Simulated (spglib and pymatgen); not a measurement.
Space group I4/mcm (No. 140); a = b = 6.8469 Å, c = 5.3770 Å, α = β = γ = 90.00°

```csv
atom,site,symmetry,x,y,z
Zr,8h,m.2m,0.1514,0.3486,0.0000
Al,4a,422,0.0000,0.0000,0.2500
```

The cell is strained by -3 % along [100]; perpendicular directions and fractional coordinates are kept.

### Question
Give the symmetry of the changed crystal and its independent sites.

### Answer
Orthorhombic, point group mmm (order 8, from 16), Pearson symbol oI12. (No energy is implied.) Sites in one of the equivalent settings:

Space group Ibam (No. 72); a = 6.641 Å, b = 6.847 Å, c = 5.377 Å, α = 90.00°, β = 90.00°, γ = 90.00°

| atom | site | symmetry | x | y | z |
|---|---|---|---|---|---|
| Zr | 8j | ..m | 0.1514 | 0.3486 | 0.0000 |
| Al | 4a | 222 | 0.0000 | 0.0000 | 0.2500 |

Coordinates from mp-12773 of the Materials Project (computed, not measured). (spglib and pymatgen; tolerance 0.01 Å.)
